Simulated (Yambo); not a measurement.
Yambo run on Cs2PtC2 (space group P-3m1, No. 164). The wavefunctions are norm-conserving LDA (Quantum ESPRESSO, 84 Ry, scalar-relativistic) ones on a 3×3×2 mesh (22 occupied bands); a = b = 5.7011 Å, c = 5.2127 Å, α = β = 90.00°, γ = 120.00°.

Yambo input:

```
rim_cut
gw0
dyson
el_el_corr
HF_and_locXC
ppa
em1d
RandQpts= 1000000
RandGvec= 1 Ry
FFTGvecs= 10 Ry
EXXRLvcs= 84 Ry
VXCRLvcs= 336 Ry
Chimod= "HARTREE"
% BndsRnXp
 5 | 206 |
%
NGsBlkXp= 7 Ry
% LongDrXp
 1.0 | 1.0 | 1.0 |
%
PPAPntXp= 27.2114 eV
% GbndRnge
 1 | 206 |
%
GTermKind= "BG"
DysSolver= "n"
ExtendOut
% QPkrange
 2 | 2 | 22 | 23 |
 4 | 4 | 22 | 22 |
%
```

k points by index: 2 = A, 4 = (0, 0.333, -0.5).

Resulting energies as the program prints them:

```
#    K-point    Band    Eo [eV]    E [eV]    E-Eo [eV]    Vxc [eV]    Vnlxc [eV]    Sc|Eo [eV]    Sc|E [eV]    dSc/dw|Eo [eV]    Re(Z)    Im(Z)
#
    2    22    -0.052623    0.206566    0.259189    -14.98686    -16.57588    1.909251    1.848214    -6.410812    0.809325    -0.001482
    2    23    1.172660    1.793961    0.621301    -9.265663    -5.482655    -3.023543    -3.161707    -6.050118    0.818102    -0.001361
    4    22    0.000000    0.255278    0.255278    -14.91576    -16.45536    1.854721    1.794873    -6.382137    0.810016    -0.001470
```
(The two width columns are left out.) Convergence of these settings isn't established.

Spin-orbit coupling is not included.

Geometry of the Materials Project entry, not relaxed at this level.
